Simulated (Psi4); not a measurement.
AlCl2 (SMILES [Cl][Al+][Cl]), charge +1, singlet, at a GFN2-xTB geometry (such geometries of metal compounds can be far from the true shape). Base run: CAM-B3LYP/pcseg-1 run with Psi4 1.11.

Geometry (Å):
```xyz
3

Al     0.0000     0.0000     0.0000
Cl     0.0000     0.0000     1.9801
Cl     0.0000     0.0000    -1.9801
```
Charge +1, spin multiplicity 1.
All else is at Psi4's defaults (density fitting; Cartesian or spherical functions as each basis is defined).

Each row names what was changed in the base input (with any setting that the change needs).

| change | basis functions | E (Eh) |
|---|---|---|
| base | 54 | -1162.61930 |
| basis = def2-SVP | 54 | … |
| basis = 6-31G* | 57 | -1162.60785 |
| basis = 6-31G** | 57 | -1162.60785 |
| basis = 6-31+G* | 69 | -1162.60986 |
| basis = cc-pV(D+d)Z | 69 | … |
| basis = def2-SVPD | 78 | -1162.30898 |
| basis = 6-311G** | 78 | -1162.68383 |
| basis = aug-pcseg-1 | … | … |
| basis = 6-311++G** | 90 | -1162.68771 |
| basis = 6-311+G(2d,p) | … | … |
| basis = def2-TZVPP | 126 | -1162.70634 |
| basis = def2-TZVPD | 135 | -1162.70683 |

Q: What belongs in the gaps?

A: 
- basis = def2-SVP, E (Eh): -1162.29598
- basis = cc-pV(D+d)Z, E (Eh): -1162.67372
- basis = aug-pcseg-1, basis functions: 81
- basis = aug-pcseg-1, E (Eh): -1162.62801
- basis = 6-311+G(2d,p), basis functions: 105
- basis = 6-311+G(2d,p), E (Eh): -1162.69884

Totals compare only among sets that treat the same electrons; sets with core potentials leave the core out.
